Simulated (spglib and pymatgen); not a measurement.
Simulated powder pattern, Fe Kα, λ = 1.93735 Å (kinematic, ideal powder, no thermal factors, no anomalous dispersion; the 14 strongest lines at most, above 1 %, up to 2θ = 90°):

| 2θ (°) | I/Imax (%) |
|---|---|
| 32.83 | 41 |
| 32.94 | 65 |
| 34.52 | 12 |
| 41.70 | 49 |
| 43.00 | 13 |
| 43.09 | 100 |
| 50.03 | 15 |
| 51.04 | 30 |
| 51.27 | 36 |
| 53.67 | 15 |
| 56.64 | 19 |
| 62.23 | 15 |
| 71.00 | 12 |
| 79.90 | 15 |

### Question
Which structure gives this pattern?
A) NdAlPt, Pnma (No. 62), a = 7.1897 Å, b = 4.4777 Å, c = 7.7991 Å, α = β = γ = 90.00°
B) AlPPt5, P4/mmm (No. 123), a = b = 3.9176 Å, c = 6.8286 Å, α = β = γ = 90.00°
C) NdSiPt3, P4mm (No. 99), a = b = 4.0976 Å, c = 5.4522 Å, α = β = γ = 90.00°
D) NdSbPt, P6₃mc (No. 186), a = b = 4.5377 Å, c = 8.2049 Å, α = β = 90.00°, γ = 120.00°

### Answer
A, NdAlPt, Pnma (No. 62), a = 7.1897 Å, b = 4.4777 Å, c = 7.7991 Å, α = β = γ = 90.00°

Other candidates: AlPPt5, DFT-relaxed, Materials Project mp-1025271; NdSbPt, DFT-relaxed, Materials Project mp-15839; NdSiPt3, DFT-relaxed, Materials Project mp-1206778.

Coordinates from mp-568130 of the Materials Project (computed, not measured). Analysis: spglib and pymatgen, 0.01 Å.
